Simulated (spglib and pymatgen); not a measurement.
# Y₂Ru₂O₇ in Fd-3m

Space group Fd-3m, origin choice 1 (No. 227); a = b = c = 10.2621 Å, α = β = γ = 90.00°

```
atom  site  symmetry       x       y       z
----  ----  --------  ------  ------  ------
Y      16d      .-3m  0.6250  0.6250  0.6250
Ru     16c      .-3m  0.1250  0.1250  0.1250
O       8b      -43m  0.5000  0.5000  0.5000
O      48f      2.mm  0.0000  0.0000  0.2119
```

Task: Describe the stacking of atomic layers parallel to (001) and the surface mesh of an ideal cut.

Result: Surface mesh 7.256 Å × 7.256 Å, angle 90.0°, area 52.65 Å². The stacking repeats (up to a lateral shift) every 5.131 Å. Layers (atoms within 0.1 Å grouped), per mesh:

```tsv
layer	height (Å)	atoms	formal charge	gap to next (Å)
1	0.00	O	-2	0.39
2	0.39	O5	-10	0.39
3	0.78	O	-2	0.89
4	1.67	Ru2 Y2	+14	0.89
5	2.57	O	-2	0.39
6	2.96	O5	-10	0.39
7	3.35	O	-2	0.89
8	4.24	Ru2 Y2	+14	0.89
```

With formal charges Y +3, Ru +4, O -2: every repeat unit of whole layers carries a dipole, Tasker type III (polar); the ideal cut needs charge compensation.

The structure is the DFT-relaxed one (GGA, GGA+U or r2SCAN) of Materials Project entry mp-20643. (spglib and pymatgen; tolerance 0.01 Å.)
